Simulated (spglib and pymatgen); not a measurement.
```yaml
crystal:
  lattice:
    - [0.00000, 4.45415, 4.45415]
    - [4.45415, 0.00000, 4.45415]
    - [4.45415, 4.45415, 0.00000]
  atoms:
    - { symbol: Cs, position: [0.25000, 0.25000, 0.25000] }
    - { symbol: Cs, position: [0.75000, 0.75000, 0.75000] }
    - { symbol: Mn, position: [0.00000, 0.00000, 0.00000] }
    - { symbol: F, position: [0.79595, 0.20405, 0.79595] }
    - { symbol: F, position: [0.20405, 0.79595, 0.20405] }
    - { symbol: F, position: [0.79595, 0.20405, 0.20405] }
    - { symbol: F, position: [0.20405, 0.79595, 0.79595] }
    - { symbol: F, position: [0.79595, 0.79595, 0.20405] }
    - { symbol: F, position: [0.20405, 0.20405, 0.79595] }
```

Problem. Write the same structure as an XYZ file.

Solution. 
```xyz
9
Lattice="0.0000 4.4542 4.4542 4.4542 0.0000 4.4542 4.4542 4.4542 0.0000" Properties=species:S:1:pos:R:3 pbc="T T T"
Cs     2.2271     2.2271     2.2271
Cs     6.6812     6.6812     6.6812
Mn     0.0000     0.0000     0.0000
F      4.4542     7.0906     4.4542
F      4.4542     1.8177     4.4542
F      1.8177     4.4542     4.4542
F      7.0906     4.4542     4.4542
F      4.4542     4.4542     7.0906
F      4.4542     4.4542     1.8177
```

Structure: Materials Project mp-557912, relaxed with DFT. Worked out with spglib and pymatgen to 0.01 Å.
